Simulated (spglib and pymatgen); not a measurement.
EuTiO3 structure problem

Space group I4/mcm (No. 140); a = b = 5.4811 Å, c = 7.8764 Å, α = β = γ = 90.00°

```json
[
 {"atom": "Eu", "site": "4b", "symmetry": "-42m", "x": "0.0000", "y": "0.5000", "z": "0.2500"},
 {"atom": "Ti", "site": "4c", "symmetry": "4/m..", "x": "0.0000", "y": "0.0000", "z": "0.0000"},
 {"atom": "O", "site": "4a", "symmetry": "422", "x": "0.0000", "y": "0.0000", "z": "0.2500"},
 {"atom": "O", "site": "8h", "symmetry": "m.2m", "x": "0.2079", "y": "0.2921", "z": "0.0000"}
]
```

Q: List the strongest reflections for Cu Kα radiation (λ = 1.54184 Å).

A: Simulated powder pattern, Cu Kα, λ = 1.54184 Å (kinematic, ideal powder, no thermal factors, no anomalous dispersion; the 30 strongest lines at most, above 1 %, up to 2θ = 90°):

```csv
2θ (°),I/Imax (%),hkl
22.58,13,(002)
22.95,27,(110)
32.41,100,(112)
32.68,53,(200)
40.08,38,(202)
46.10,17,(004)
46.88,30,(220)
52.10,7.3,(114)
52.64,7.9,(222)
52.82,6.0,(310)
57.64,21,(204)
58.15,41,(312)
67.86,18,(224)
68.47,8.4,(400)
72.68,5.2,(314)
73.12,3.5,(402)
73.27,1.8,(330)
76.64,8.4,(116)
77.81,7.2,(332)
77.95,9.4,(420)
81.26,4.4,(206)
82.41,7.4,(422)
86.54,8.9,(404)
```

The structure is the DFT-relaxed one (GGA, GGA+U or r2SCAN) of Materials Project entry mp-1079111. (spglib and pymatgen; tolerance 0.01 Å.)
